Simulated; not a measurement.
Band structure of SrMn₂As₂ (P-3m1, 5 atoms in the cell).

```
Sr(MnAs)2
1.0
    4.07631     0.00000     0.00000
   -2.03816     3.53019     0.00000
    0.00000     0.00000     7.35147
Sr Mn As
1 2 2
Direct
  0.00000   0.00000   0.00000
  0.66667   0.33333   0.38768
  0.33333   0.66667   0.61232
  0.66667   0.33333   0.71796
  0.33333   0.66667   0.28204
```
Moments meant for the start (each program seeds them in its own way; μB, in the order of the atoms Sr Mn Mn As As): 0.0 4.0 4.0 0.0 0.0.

Method of the run: PBEsol, PAW files made with PBE (plane waves).

Settings: basis.ecutwfc = 30.9 Ry; kpoints.mp_grid.grid = 5 5 3; hamiltonian.xc = pbesol; hamiltonian.pseudopotentials = {kind: paw} (the program's default PAW files); magnetization.spin_polarized = true; scf.occupations.method = fermi_dirac; scf.occupations.width = 0.0073 Ry; kpoints.band_path.npoints = 8.

The starting cell comes from a database of computed structures (which also holds hypothetical and non-ambient phases and stackings), without a prior relaxation at this level. The magnetic order is the one reached from the typed start; others were not searched systematically. The program warned that, by what it read of turns of the moments, another magnetic order lies lower.

Levels in eV from the Fermi level, bands 35 to 42 of the first spin channel:
```
point     35     36     37     38     39    40    41    42
-----  -----  -----  -----  -----  -----  ----  ----  ----
Γ      -1.20   0.76   0.76   1.28   1.65  2.04  2.04  2.64
M      -1.35  -1.18  -1.03  -0.94  -0.51  0.88  2.48  3.97
K      -1.65  -1.29  -1.29  -0.60  -0.60  0.74  4.07  4.07
A      -1.25  -0.10   1.08   1.08   1.32  1.32  2.81  3.10
L      -1.31  -1.24  -1.19  -0.90   0.42  1.28  1.77  3.31
H      -1.70  -1.32  -1.32  -0.31  -0.31  0.39  2.99  2.99
```

Bands cross the Fermi level along this path, so the cell is metallic at this level.

The net moment of the cell came out as 5.73 μB.

Keys are those of the program.
